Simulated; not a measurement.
# Sr2C (model cell, started as antifluorite): from the cell to its phonons

Wanted: vibrations and spectra of Sr2C (model cell, started as antifluorite); the cell is already relaxed. After the zone centre comes a 4×4×4 q mesh on a 12×12×12 k mesh.

Method: DFT PBEsol, scalar-relativistic, plane waves, PAW.

The structure was built from a prototype and need not be the compound's stable phase.

## 1. Starting point

Symmetry: Fm-3m, No. 225, cubic system. Conventional cell: a = 6.617 Å, b = 6.617 Å, c = 6.617 Å, α = 90.00°, β = 90.00°, γ = 90.00°. C has 8 Sr at 2.87 Å nearest. Sr has 4 C at 2.87 Å nearest. Farther neighbours are not listed.

## 2. Linear response at the zone centre

The cell comes from relaxations at this level that are not shown. The zone centre comes first: it holds the modes that light can see, as far as symmetry allows. No field response is asked, since the mesh shows no gap.

input.yaml reads:

```yaml
crystal:
  lattice:
    - [0.0, 3.3086757633, 3.3086757633]
    - [3.3086757633, 0.0, 3.3086757633]
    - [3.3086757633, 3.3086757633, 0.0]
  atoms:
    - { symbol: C, position: [0.0, 0.0, 0.0] }
    - { symbol: Sr, position: [0.25, 0.25, 0.25] }
    - { symbol: Sr, position: [0.75, 0.75, 0.75] }
kpoints:
  mp_grid: { grid: [12, 12, 12] }
hamiltonian:
  xc: pbesol
scf:
  occupations: { method: methfessel_paxton, width: 0.2 }
output:
  eigenvalues: true
phonons:
  method: dfpt
```

The run is started by

```console
dft run input.yaml --threads 8 --pin off --max-ram 14336MiB --backend cpu --events-out ev --progress --plain --runs-dir out
```

Numbers of over 12 decimals in the logs are rounded to 6 here.

The log of the run:

```text
zone centre: on kpoints.mp_grid the ground state, and the responses unless they are solved on pairs of k-points, stand on 163 of the mesh's 1728 k-points, reduced under 8 symmetry operations, with k and −k counted as one. Each operation leaves every solved displacement unchanged or reverses it
Engine: dft, aarch64-unknown-linux-gnu
Pseudopotentials: kind: paw
Pseudopotential: C, paw, valence charge 4, recommended cutoff 420 eV (normal), C.paw
Pseudopotential: Sr, paw, valence charge 10, recommended cutoff 420 eV (normal), Sr.paw
Functional definition: PBEsol
  exchange = pbesol_x
  correlation = pbesol_c
Crystal: 3 atoms, lattice volume = 72.442 Å³
Basis set: ecut = 420 eV, 1411 PW (Γ), exchange–correlation on 64×64×64 points (8 copies of the dense FFT grid, shifted against one another)
Bands: 16, of which v1, the nominal top of the filled ones, is band 12 counted from 1 (11 counted from 0)
Symmetry: 48 space group operations
k-points: 163 of 1728 (irreducible under 8 space group operations, time reversal used)
Non-local potential: C, projectors of the file, l = 0: 2, l = 1: 2, l = 2: 1
Non-local potential: Sr, projectors of the file, l = 0: 3, l = 1: 2, l = 2: 2
PAW form: soft (Blöchl's): semilocal exchange-correlation on the pseudo side does not see the compensation charge
PAW frozen core: C, regenerated for the run's functional, and the local potential with it (the file was generated under x = pbe(κ = 0.804, μ = 0.219515), c = pbe(β = 0.066725))
PAW frozen core: Sr, regenerated for the run's functional, and the local potential with it (the file was generated under x = pbe(κ = 0.804, μ = 0.219515), c = pbe(β = 0.066725))
PAW one-centre angular grid: C, 110 points (default); XC on 64 Gauss nodes
PAW one-centre angular grid: Sr, 110 points (default); XC on 64 Gauss nodes
Initial density: superposition of atomic densities (neutral atoms: chi_scale 0, normalization atom), corrected by the library's trained network
Initial wavefunctions: pseudopotential atomic-orbital guess
Functional: x = pbesol(κ = 0.804, μ = 0.123457), c = pbesol(β = 0.046)
SCF iter   1: F=—  HF=-7229.381256 eV  |F-HF|=—  |Δ(HF+E_count)|=         —  Δρ=5.03e-3  dr2=2.71e-2  ethr=1.77e-3  ⟨swp⟩=8.7  Hψ=16765  notcnv=0
preconditioner: auto → Kerker (q_TF=auto, 2.269 Å⁻¹)  [metal: Δε(μ)=0.008 eV  Ē_g=13.811 eV  σ=0.200 eV  W_gap=0.03  n_scr=14 (ndim 8)  ℏωp=19.5 eV  f_vac=0.000  D(μ)=1.85/eV (n_scr^D=14)]
SCF iter   2: F=—  HF=-7229.379412 eV  |F-HF|=—  |Δ(HF+E_count)|=   1.84e-3  S|Δr|=    0.00e0  Δρ=2.23e-3  dr2=7.35e-3  ethr=1.13e-4  ⟨swp⟩=2.0  Hψ=4396  notcnv=0
SCF iter   3: F=—  HF=-7229.379324 eV  |F-HF|=—  |Δ(HF+E_count)|=   8.78e-5  S|Δr|=    0.00e0  Δρ=1.47e-3  dr2=2.96e-3  ethr=3.06e-5  ⟨swp⟩=1.0  Hψ=2608  notcnv=0
SCF iter   4: F=—  HF=-7229.379151 eV  |F-HF|=—  |Δ(HF+E_count)|=   1.73e-4  S|Δr|=    0.00e0  Δρ=4.78e-4  dr2=4.12e-4  ethr=1.23e-5  ⟨swp⟩=1.0  Hψ=2608  notcnv=0
SCF iter   5: F=—  HF=-7229.379107 eV  |F-HF|=—  |Δ(HF+E_count)|=   4.35e-5  S|Δr|=    0.00e0  Δρ=8.26e-5  dr2=7.34e-6  ethr=1.72e-6  ⟨swp⟩=1.1  Hψ=2662  notcnv=0
SCF iter   6: F=—  HF=-7229.379107 eV  |F-HF|=—  |Δ(HF+E_count)|=   3.18e-7  S|Δr|=    0.00e0  Δρ=2.55e-5  dr2=4.20e-7  ethr=3.06e-8  ⟨swp⟩=2.7  Hψ=4485  notcnv=0
SCF iter   7: F=—  HF=-7229.379107 eV  |F-HF|=—  |Δ(HF+E_count)|=   9.73e-9  S|Δr|=    0.00e0  Δρ=3.29e-6  dr2=7.06e-9  ethr=1.75e-9  ⟨swp⟩=2.2  Hψ=3672  notcnv=0
SCF iter   8: F=—  HF=-7229.379107 eV  |F-HF|=—  |Δ(HF+E_count)|=   3.30e-9  S|Δr|=    0.00e0  Δρ=7.00e-7  dr2=3.62e-10  ethr=2.94e-11  ⟨swp⟩=2.0  Hψ=4557  notcnv=0
SCF iter   9: F=—  HF=-7229.379107 eV  |F-HF|=—  |Δ(HF+E_count)|=  2.54e-10  S|Δr|=    0.00e0  Δρ=1.28e-7  dr2=1.20e-11  ethr=1.51e-12  ⟨swp⟩=2.0  Hψ=3151  notcnv=0
SCF iter  10: F=-7229.379107 eV  HF=-7229.379107 eV  |F-HF|=3.64e-12  |Δ(HF+E_count)|=  7.28e-12  S|Δr|=    0.00e0  Δρ=1.90e-8  dr2=2.36e-13  ethr=1.00e-12  ⟨swp⟩=6.0  Hψ=12164  notcnv=0
SCF 1 converged in 10 iterations: F = -7229.379107 eV  dr2 = 2.36e-13
  greatest PAW one-centre occupation: 0.987 electrons in one spin orbital (limit 2), on the Sr atom at site 2 (counted from 0), in its partial waves of l = 0
DFPT response loops at Γ: preconditioner auto → Kerker (q_TF=auto, 2.269 Å⁻¹) (partly filled bands, converged f_vac=0.000); β = 1.00, the filter's whole step (`scf.mixing.beta` (0.50) is not read by the response loops under this deck's `scf.mixing.preconditioner`; to damp them name `kerker` or `kerker_dos`, under which they read `scf.mixing.beta`, and type it under 1.00, their step now; both keys bind the ground state too); Broyden in place of MSR1
SCF converged after 10 iterations
Stability not checked: this state was not tested for a lower state beside it, because cold or Methfessel-Paxton smearing, or corrected tetrahedra, fill the levels in a way that the test cannot read (fill_not_monotonic; see scf.lower_state_search)
Free energy (F): -7229.379107 eV
Harris-Foulkes:  -7229.379107 eV  (|F-HF|=3.64e-12)
Internal energy: -7229.382483 eV  (E = F + TS)
E sigma→0 (E₀):  -7229.379951 eV
Entropy (-TS):   0.003376 eV (1.125 meV/atom)
Fermi energy:    8.628725 eV
--- Per-component energies (eV) ---
  E_band       = -159.929099
  E_kinetic    = 575.041028
  E_local      = -1322.304405  (includes V_loc(G=0)·N_el)
  E_nonlocal   = 433.524339
  E_hartree    = 312.009107
  E_xc         = -390.517219
  E_vxc        = -381.822184  (∫ρ·V_xc dr)
  E_paw        = -5383.189834  (= ΣΔE_a)
  E_vpaw       = -88.386100  (= ΣTr[D̂ρ^β])
  E_aug_tail   = 0.000003  (compensation charges beyond the density's cutoff)
  E_ewald      = -1454.235297
  E_core_change = 0.289795  (= ΣΔE_core)
  E_smearing   = 0.003376  (= −TS)
  E_closure    = 0.000000  (closes the sum)
  Σ components = -7229.379107   (vs F -7229.379107, Δ=0.00e0)
--- Band table (eV; the first three rows and the last of 163) ---
  k-point 0: bands = [... 8 lower, 0.3454, 7.1154, 7.1154, 7.1154, 8.6284, 9.8639, 9.8639, 13.9440]
  k-point 1: bands = [... 8 lower, 0.3894, 6.9636, 7.1647, 7.1647, 8.9686, 9.9285, 9.9285, 13.6104]
  k-point 2: bands = [... 8 lower, 0.5069, 6.7560, 7.3055, 7.3055, 9.7096, 10.1184, 10.1184, 12.9443]
  k-point 162: bands = [... 8 lower, 1.0303, 7.5313, 7.5313, 8.4921, 8.7803, 11.3557, 11.3557, 12.6163]
--- Phonons (Γ-DFPT): 2 representative perturbations + reference, on 163 of 1728 k-points (Σ response iterations 6) ---
  k mesh reduced under 8 symmetry operations, with k and −k counted as one. Each operation leaves every solved displacement unchanged or reverses it
  ASR residual: 1.472e-5 → 0.000e0 eV/Å²; symmetrization residual: 1.048e-6 eV/Å²
  ASR residual per site (eV/Å²): 1.08e-5 1.47e-5 1.47e-5
  Γ frequencies (cm⁻¹): 0.00 0.00 0.00 127.67 127.67 127.67 203.10 203.10 203.10
  non-analytic LO–TO correction: not included (Born effective charges unavailable; polar crystals: no LO–TO splitting at Γ)
```

The job ended after 9.2 s (8 threads of Arm Neoverse V1, shared host; peak memory 0.83 GiB).

Reading the cycles: dr2 is the Hartree energy of the density residual (eV), the measure of convergence; HF is the Harris–Foulkes estimate of the energy, which meets the free energy F at convergence.

Numbers from this step:

```
volume per atom                                         : 24.15 Å³
gap on the k-mesh                                       : 0 eV
sum-rule residual before enforcement                    : 1.47e-5 eV/Å²
point group                                             : m-3m
highest optical mode at the zone centre (no LO-TO term) : 203.1 cm⁻¹
lowest optical zone-centre mode                         : 127.7 cm⁻¹
```

Patterns of degenerate modes are one choice out of their space. Modes at Γ, with each element's share of the kinetic energy:

| mode | frequency (cm⁻¹) | symmetry | C % | Sr % |
| --- | --- | --- | --- | --- |
| 1 | 0.0 | acoustic | 6 | 94 |
| 2 | 0.0 | acoustic | 6 | 94 |
| 3 | 0.0 | acoustic | 6 | 94 |
| 4 | 127.7 | T2g | 0 | 100 |
| 5 | 127.7 | T2g | 0 | 100 |
| 6 | 127.7 | T2g | 0 | 100 |
| 7 | 203.1 | T1u | 94 | 6 |
| 8 | 203.1 | T1u | 94 | 6 |
| 9 | 203.1 | T1u | 94 | 6 |

Displacements in mode 6 (127.7 cm⁻¹), the largest set to 1:
```
C1   0.00  0.00  0.00
Sr2  0.22 -0.11  1.00
Sr3 -0.22  0.11 -1.00
```

Displacements in mode 8 (203.1 cm⁻¹), the largest set to 1:
```
C1   0.00  0.00  1.00
Sr2  0.00  0.00 -0.07
Sr3  0.00  0.00 -0.07
```

Before it was imposed, the acoustic sum rule was missed by 1.5e-5 eV/Å². Small misses are needed for a sound result but don't prove that mesh and cutoff are converged. The lowest optical mode is real, 128 cm⁻¹.

(Continued in part 2 of 2.)

[Logs are printed without paths, hosts, clocks, repeated set-up lines and the standing remarks that a program may print on its own settings, such as how far it seeks lower states.]

[Hosts, paths, dates, database ids (printed as entryN), source tags and the programs' standing remarks are cut or masked in the printed files.]
